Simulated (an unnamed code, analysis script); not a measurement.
# RbVF3: how near to magnetism, part 2 of 2

Wanted: E(M), the field that holds each moment, and the spin susceptibility of RbVF3.

unnamed code; PBE with U = 3.2 eV on V d, PAW (harder files).

So far. Step 2 (Two spin channels first): The run ends ferromagnetic, with a net moment of 3 μB a cell. With one V atom carrying the moment, parallel order of its images is forced by the cell, not found. Step 3 (The non-magnetic reference): The free collinear run lies 3732 meV below it.

## 4. Total moment fixed at 0.355 μB

Level of this step: unnamed-code DFT, collinear, total moment fixed by two Fermi levels; PBE+U, PAW own set (unnamed code).

Two Fermi levels, one a spin, hold the total moment exactly, which reaches states that a free run would leave.

File input.yaml:

```yaml
crystal:
  lattice:
    - [4.182, 0.0, 0.0]
    - [0.0, 4.182, 0.0]
    - [0.0, 0.0, 4.182]
  atoms:
    - { symbol: Rb, position: [0.0, 0.0, 0.0] }
    - { symbol: V, position: [0.5, 0.5, 0.5], spin: 0.355 }
    - { symbol: F, position: [0.5, 0.5, 0.0] }
    - { symbol: F, position: [0.0, 0.5, 0.5] }
    - { symbol: F, position: [0.5, 0.0, 0.5] }
magnetization:
  spin_polarized: true
  initial_magnetization: 0.355
  spin_locking: { lock_magnetization: hard }
kpoints:
  mp_grid: { grid: [4, 4, 4] }
hamiltonian:
  xc: pbe
  pseudopotentials: { kind: paw, source: dft }
  hubbard: { sites: [{ species: V, l: d, u_eff: 3.2 }] }
scf:
  occupations: { method: fermi_dirac, width: 0.05 }
  max_iter: 120
  convergence: { dr2_threshold: 1.0e-08 }
basis:
  ecutwfc: 1050.0
```

Command:

```sh
dft run input.yaml --threads 1 --pin off --max-ram 2048MiB --backend cpu --events-out ev --progress --plain --runs-dir out
```

Numbers of over 12 decimals in the logs are rounded to 6 here.

Output:

```text
Rb: projections on atomic orbitals take those of the free atom [Ar 3d10] 4s2 4p6 5s1, of charge +0.00 (hamiltonian.pseudopotentials.projection_atoms); the dataset's partial waves leave at most 1.5e-8 of an orbital's norm unspanned inside its sphere
V: projections on atomic orbitals take those of the free atom [Ne] 3s2 3p6 3d3 4s2, of charge +0.00 (hamiltonian.pseudopotentials.projection_atoms); the dataset's partial waves leave at most 3.0e-7 of an orbital's norm unspanned inside its sphere
F: projections on atomic orbitals take those of the free atom [He] 2s2 2p5, of charge +0.00 (hamiltonian.pseudopotentials.projection_atoms); the dataset's partial waves leave at most 5.9e-11 of an orbital's norm unspanned inside its sphere
Engine: dft, aarch64-unknown-linux-gnu
Pseudopotentials: kind: paw
Pseudopotential: Rb, paw, valence charge 9, recommended cutoff 390 eV (normal), Rb.paw
Pseudopotential: V, paw, valence charge 13, recommended cutoff 840 eV (normal), V.paw
Pseudopotential: F, paw, valence charge 7, recommended cutoff 1050 eV (normal), F.paw
Functional definition: PBE
  parameter kappa = 0.804
  parameter beta = 0.066725
  exchange = pbe_x(kappa = kappa, mu = beta*pi^2/3)
  correlation = pbe_c(beta = beta)
Crystal: 5 atoms, lattice volume = 73.140 Å³
Basis set: ecut = 1050 eV, 5695 PW (Γ)
Bands: 27, of which v1, the nominal top of the filled ones, is band 22 counted from 1 (21 counted from 0)
Symmetry: 48 space group operations
Space group: Pm-3m (ITA 221), of the structure as read, at distance tolerance 4.2e-5 Å
Magnetic group: BNS 221.92 (UNI 1594), of the structure as read, at distance tolerance 4.2e-5 Å
k-points: 10 of 64
Non-local potential: Rb, projectors of the file, l = 0: 3, l = 1: 3, l = 2: 2, l = 3: 2
Non-local potential: V, projectors of the file, l = 0: 2, l = 1: 2, l = 2: 2, l = 3: 1
Non-local potential: F, projectors of the file, l = 0: 2, l = 1: 2, l = 2: 1
PAW form: soft (Blöchl's): semilocal exchange-correlation on the pseudo side does not see the compensation charge
PAW one-centre angular grid: Rb, 194 points (default); XC on 64 Gauss nodes
PAW one-centre angular grid: V, 590 points (default); XC on 64 Gauss nodes
PAW one-centre angular grid: F, 110 points (default); XC on 64 Gauss nodes
Initial density: superposition of atomic densities (chi_scale 0.1, normalization cell, long waves kept (reshape's long-wave potential 0.00 eV rms))
Starting moments: Σ|m| = 0.355 μB on 1 of 5 sites
Initial wavefunctions: pseudopotential atomic-orbital guess
Functional: x = pbe(κ = 0.804, μ = 0.219515), c = pbe(β = 0.066725)
SCF iter   1: F=—  HF=-8620.831679 eV  |F-HF|=—  |Δ(HF+E_count)|=         —  Δρ=1.61e-1 (↑1.61e-1 ↓1.51e-1)  dr2=7.11e1  dr2_m=2.17e-2  M=0.355 μB ∫|m|=0.526 μB  β_m=0.30  ethr=3.10e-3  ⟨swp⟩=8.3  Hψ=2736  notcnv=0
preconditioner: auto → Kerker (q_TF=auto, 2.497 Å⁻¹)  [metal: Δε(μ)=0.077 eV  Ē_g=10.394 eV  σ=0.050 eV  W_gap=0.33  n_scr=18 (ndim 8)  ℏωp=24.9 eV  f_vac=0.000  D(μ)=6.93/eV (n_scr^D=80)]
spin=Collinear: Kerker preconditioning applied to the charge; magnetization (m = ρ↑ − ρ↓) channel mixes plain (no charge-response kernel on spin).
SCF iter   2: F=—  HF=-8611.933985 eV  |F-HF|=—  |Δ(HF+E_count)|=    8.90e0  Δρ=3.25e-2 (↑3.25e-2 ↓2.82e-2)  dr2=1.83e0  dr2_m=9.34e-3  M=0.355 μB ∫|m|=0.381 μB  β_m=0.31  ethr=3.10e-3  ⟨swp⟩=4.2  Hψ=1614  notcnv=0
SCF iter   3: F=—  HF=-8611.943451 eV  |F-HF|=—  |Δ(HF+E_count)|=   9.47e-3  Δρ=2.38e-2 (↑2.38e-2 ↓2.06e-2)  dr2=1.06e0  dr2_m=5.01e-3  M=0.355 μB ∫|m|=0.375 μB  β_m=0.65  ethr=3.10e-3  ⟨swp⟩=2.8  Hψ=882  notcnv=0
SCF iter   4: F=—  HF=-8611.834868 eV  |F-HF|=—  |Δ(HF+E_count)|=   1.09e-1  Δρ=4.11e-3 (↑4.11e-3 ↓3.97e-3)  dr2=5.55e-2  dr2_m=3.15e-5  M=0.355 μB ∫|m|=0.365 μB  β_m=0.83  ethr=2.47e-3  ⟨swp⟩=4.0  Hψ=1194  notcnv=0
SCF iter   5: F=—  HF=-8611.841479 eV  |F-HF|=—  |Δ(HF+E_count)|=   6.61e-3  Δρ=1.77e-3 (↑1.77e-3 ↓1.75e-3)  dr2=7.79e-3  dr2_m=1.88e-6  M=0.355 μB ∫|m|=0.364 μB  β_m=0.84  ethr=1.29e-4  ⟨swp⟩=3.8  Hψ=1159  notcnv=0
SCF iter   6: F=—  HF=-8611.841234 eV  |F-HF|=—  |Δ(HF+E_count)|=   2.45e-4  Δρ=6.37e-4 (↑6.37e-4 ↓6.16e-4)  dr2=1.26e-3  dr2_m=1.40e-7  M=0.355 μB ∫|m|=0.364 μB  β_m=0.81  ethr=1.81e-5  ⟨swp⟩=2.1  Hψ=1039  notcnv=0
SCF iter   7: F=—  HF=-8611.841119 eV  |F-HF|=—  |Δ(HF+E_count)|=   1.15e-4  Δρ=2.46e-4 (↑2.40e-4 ↓2.46e-4)  dr2=2.39e-4  dr2_m=1.38e-7  M=0.355 μB ∫|m|=0.364 μB  β_m=0.91  ethr=2.93e-6  ⟨swp⟩=2.4  Hψ=1040  notcnv=0
SCF iter   8: F=—  HF=-8611.841097 eV  |F-HF|=—  |Δ(HF+E_count)|=   2.23e-5  Δρ=8.92e-5 (↑8.92e-5 ↓7.85e-5)  dr2=3.37e-5  dr2_m=4.59e-8  M=0.355 μB ∫|m|=0.364 μB  β_m=0.95  ethr=5.56e-7  ⟨swp⟩=2.2  Hψ=905  notcnv=0
SCF iter   9: F=—  HF=-8611.841102 eV  |F-HF|=—  |Δ(HF+E_count)|=   4.70e-6  Δρ=3.28e-5 (↑3.28e-5 ↓3.01e-5)  dr2=2.69e-6  dr2_m=4.24e-9  M=0.355 μB ∫|m|=0.364 μB  β_m=0.98  ethr=7.85e-8  ⟨swp⟩=2.2  Hψ=902  notcnv=0
SCF iter  10: F=—  HF=-8611.841104 eV  |F-HF|=—  |Δ(HF+E_count)|=   1.98e-6  Δρ=8.66e-6 (↑8.37e-6 ↓8.66e-6)  dr2=9.11e-8  dr2_m=4.20e-10  M=0.355 μB ∫|m|=0.364 μB  β_m=0.99  ethr=6.26e-9  ⟨swp⟩=2.5  Hψ=1007  notcnv=0
[...]
SCF 1 converged in 12 iterations: F = -8611.841104 eV  dr2 = 5.03e-10
[...]
Symmetry: 12 space group operations
k-points: 13 of 64
[...]
Starting moments: Σ|m| = 0.355 μB on 1 of 5 sites; this step starts from the density that it was given
[...]
spin=Collinear: Kerker preconditioning applied to the charge; magnetization (m = ρ↑ − ρ↓) channel mixes plain (no charge-response kernel on spin).
[...]
SCF 2 converged in 8 iterations: F = -8613.588777 eV  dr2 = 5.16e-10
Symmetry: 4 space group operations
k-points: 24 of 64
[...]
spin=Collinear: Kerker preconditioning applied to the charge; magnetization (m = ρ↑ − ρ↓) channel mixes plain (no charge-response kernel on spin).
[...]
```

It took 5.2 min on 1 thread of Arm Neoverse V2, shared host; peak memory 1.1 GiB.

The run was cut off at the time left to it in the session, and no result is taken from it.

## 5. Total moment fixed at 0.709 μB

Edit input.yaml of step 4 so:

```diff
@@ -7,3 +7,3 @@
     - { symbol: Rb, position: [0.0, 0.0, 0.0] }
-    - { symbol: V, position: [0.5, 0.5, 0.5], spin: 0.355 }
+    - { symbol: V, position: [0.5, 0.5, 0.5], spin: 0.709 }
     - { symbol: F, position: [0.5, 0.5, 0.0] }
@@ -13,3 +13,3 @@
   spin_polarized: true
-  initial_magnetization: 0.355
+  initial_magnetization: 0.709
   spin_locking: { lock_magnetization: hard }
```

Output:

```text
Rb: projections on atomic orbitals take those of the free atom [Ar 3d10] 4s2 4p6 5s1, of charge +0.00 (hamiltonian.pseudopotentials.projection_atoms); the dataset's partial waves leave at most 1.5e-8 of an orbital's norm unspanned inside its sphere
V: projections on atomic orbitals take those of the free atom [Ne] 3s2 3p6 3d3 4s2, of charge +0.00 (hamiltonian.pseudopotentials.projection_atoms); the dataset's partial waves leave at most 3.0e-7 of an orbital's norm unspanned inside its sphere
[...]
SCF 3 converged in 10 iterations: F = -8613.472305 eV  dr2 = 1.30e-9
[...]
eigensolver tolerance schedule: the retry pair's looser diagonalisation over-reported the residual by 27559.60 of it (diagonalisation noise at an unbounded share of the residual, at the tolerance the schedule requests for it); recorded, not acted on — ethr = c·dr2/N_el stays at c = 1.0e-1
[...]
spin=Collinear: Kerker preconditioning applied to the charge; magnetization (m = ρ↑ − ρ↓) channel mixes plain (no charge-response kernel on spin).
[...]
SCF 4 converged in 3 iterations: F = -8614.126188 eV  dr2 = 6.02e-11
[...]
```

The job ended after 5.2 min (1 thread; peak memory 1.1 GiB).

The run was cut off at the time left to it in the session, and no result is taken from it.

[Logs and program files are shortened in this print: banners, set-up blocks, solver, clock and traceback lines can be left out without a mark of their own.]

[Logs are printed without paths, hosts, clocks, repeated set-up lines and the standing remarks that a program may print on its own settings, such as how far it seeks lower states.]

[Hosts, paths, dates, database ids (printed as entryN), source tags and the programs' standing remarks are cut or masked in the printed files.]
